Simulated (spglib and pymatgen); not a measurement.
# Ga₃Bi₅Cl₁₂ in R3c

Space group R3c, hexagonal axes (No. 161); a = b = 12.0713 Å, c = 30.9725 Å, α = β = 90.00°, γ = 120.00°

```
atom  site  symmetry       x       y       z
----  ----  --------  ------  ------  ------
Ga     18b         1  0.1895  0.3355  0.0836
Bi     18b         1  0.1560  0.1589  0.2496
Bi      6a        3.  0.0000  0.0000  0.1719
Bi      6a        3.  0.0000  0.0000  0.3272
Cl     18b         1  0.1629  0.2126  0.4090
Cl     18b         1  0.0851  0.3419  0.1409
Cl     18b         1  0.0824  0.3282  0.0254
Cl     18b         1  0.2155  0.1677  0.0934
```

**Question.** What layers does a cut along (001) meet, and what is the surface unit cell?

**Answer.** Surface mesh 12.071 Å × 12.071 Å, angle 120.0°, area 126.19 Å². The stacking repeats (up to a lateral shift) every 10.324 Å. Layers (atoms within 0.1 Å grouped), per mesh:

```json
[
 {"layer": "1", "height (Å)": "0.00", "atoms": "Cl3", "gap to next (Å)": "0.24"},
 {"layer": "2", "height (Å)": "0.24", "atoms": "Bi3 Ga3", "gap to next (Å)": "0.31"},
 {"layer": "3", "height (Å)": "0.55", "atoms": "Cl3", "gap to next (Å)": "1.47"},
 {"layer": "4", "height (Å)": "2.02", "atoms": "Cl3", "gap to next (Å)": "0.61"},
 {"layer": "5", "height (Å)": "2.63", "atoms": "Bi", "gap to next (Å)": "0.35"},
 {"layer": "6", "height (Å)": "2.98", "atoms": "Bi", "gap to next (Å)": "0.62"},
 {"layer": "7", "height (Å)": "3.60", "atoms": "Cl3", "gap to next (Å)": "1.56"},
 {"layer": "8", "height (Å)": "5.16", "atoms": "Cl3", "gap to next (Å)": "0.24"},
 {"layer": "9", "height (Å)": "5.40", "atoms": "Bi3 Ga3", "gap to next (Å)": "0.31"},
 {"layer": "10", "height (Å)": "5.71", "atoms": "Cl3", "gap to next (Å)": "1.47"},
 {"layer": "11", "height (Å)": "7.18", "atoms": "Cl3", "gap to next (Å)": "0.61"},
 {"layer": "12", "height (Å)": "7.79", "atoms": "Bi", "gap to next (Å)": "0.35"},
 {"layer": "13", "height (Å)": "8.14", "atoms": "Bi", "gap to next (Å)": "0.62"},
 {"layer": "14", "height (Å)": "8.77", "atoms": "Cl3", "gap to next (Å)": "1.56"}
]
```

Structure: Materials Project mp-569854, relaxed with DFT. Worked out with spglib and pymatgen to 0.01 Å.
